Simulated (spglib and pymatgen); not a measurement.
# MgAg₂(PS₃)₂: a form to analyse

Space group C2/c (No. 15); a = 6.4049 Å, b = 11.0191 Å, c = 13.7055 Å, α = γ = 90.00°, β = 98.32°

```tsv
atom	site	symmetry	x	y	z
Mg	4e	2	0.0000	0.5771	0.2500
Ag	8f	1	0.4458	0.4106	0.0998
P	8f	1	0.0306	0.2465	0.3337
S	8f	1	0.0636	0.4124	0.1215
S	8f	1	0.1480	0.1076	0.1203
S	8f	1	0.3468	0.2172	0.3748
```

Problem. Which reflections appear in the electron diffraction pattern down [001]?

Solution. one of each Friedel pair, out to 0.66 1/Å (kinematic intensities, thin crystal, no double diffraction; above 0.5 % of the strongest):

```tsv
hkl	g (1/Å)	d (Å)	I (%)
020	0.182	5.510	1.7
110	0.182	5.494	5.0
1 -1 0	0.182	5.494	5.0
200	0.316	3.169	76
040	0.363	2.755	10
220	0.364	2.747	1.9
2 -2 0	0.364	2.747	1.9
150	0.480	2.082	13
1 -5 0	0.480	2.082	13
240	0.481	2.079	1.7
2 -4 0	0.481	2.079	1.7
060	0.545	1.837	100
260	0.629	1.589	26
2 -6 0	0.629	1.589	26
350	0.656	1.525	4.2
3 -5 0	0.656	1.525	4.2
```

The structure is the DFT-relaxed one (GGA, GGA+U or r2SCAN) of Materials Project entry mp-1222065. Analysis: spglib and pymatgen, 0.01 Å.
